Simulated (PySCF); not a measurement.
C4H11F3Si2, SMILES CC(C)[SiH2][SiH2]C(F)(F)F, GFN2-xTB optimised geometry.

```
20

C      2.33    -0.53    -0.86
C      1.58    -1.27     0.24
C      2.00    -0.75     1.61
Si    -0.32    -1.15     0.00
Si    -0.91     1.10     0.00
C     -2.86     1.10     0.00
F     -3.41     2.33     0.00
F     -3.37     0.46     1.08
F     -3.37     0.46    -1.08
H      2.11     0.53    -0.83
H      3.41    -0.66    -0.74
H      2.06    -0.92    -1.84
H      1.86    -2.33     0.19
H      1.76     0.31     1.71
H      3.08    -0.87     1.75
H      1.50    -1.29     2.41
H     -0.98    -1.90     1.08
H     -0.66    -1.80    -1.28
H     -0.63     1.94     1.17
H     -0.62     1.93    -1.18
```

Density from PBE0/def2-SVP run with PySCF 2.14.0 at that geometry.

Minimum of the electron density along straight lines between bonded atoms, close to the bond critical point (lines longer than 1.1 times the sum of covalent radii, or with two minima, are not listed):

```tsv
bond	length / Å	ρ at the minimum / e bohr⁻³	∇²ρ there / e bohr⁻⁵	position (fraction from the first atom)
C1–C2	1.527	0.241	-0.53	0.50
C2–C3	1.526	0.241	-0.53	0.50
C2–Si4	1.916	0.111	0.28	0.62
Si5–C6	1.946	0.106	0.31	0.38
C6–F7	1.346	0.269	?	0.34
C6–F8	1.353	0.265	-0.20	0.34
C6–F9	1.353	0.265	-0.20	0.34
C1–H10	1.090	0.275	-0.99	0.62
C1–H11	1.089	0.275	-1.00	0.62
C1–H12	1.088	0.277	-1.01	0.62
C2–H13	1.095	0.272	-0.96	0.62
C3–H14	1.089	0.275	-1.00	0.62
C3–H15	1.089	0.275	-1.00	0.62
C3–H16	1.088	0.277	-1.01	0.62
Si4–H17	1.471	0.116	0.31	0.49
Si4–H18	1.472	0.115	0.31	0.49
Si5–H19	1.468	0.116	0.32	0.49
Si5–H20	1.467	0.117	0.32	0.49
```

Question: Some entries are withheld; supply them.

Answer: 
- C6–F7, ∇²ρ there / e bohr⁻⁵: -0.17
